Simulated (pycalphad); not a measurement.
CALPHAD calculation (pycalphad, COST 507 light-alloy database (1999)), 1 atm. No gas phase is included, though pure Mg and Zn would boil below 1450 K. These are 1990s assessments: newer ones move some temperatures and phases. Not assessed as a whole: an extrapolation from subsystems, which can miss ternary compounds. Diffusion is slow at the low end, where real alloys seldom reach equilibrium.

## Mg-0.3Zn-1.08Cr (at.%): equilibrium cooling sequence

```tsv
T (K)	phases above	phases below
920.7	bcc + liquid	bcc + hcp + liquid
892.5	bcc + hcp + liquid	bcc + hcp
```

Changes were sought between steps of 40 K, so a narrower field can be missed. At the top of the range, 1450 K, the alloy is not yet fully liquid: it holds liquid + bcc.
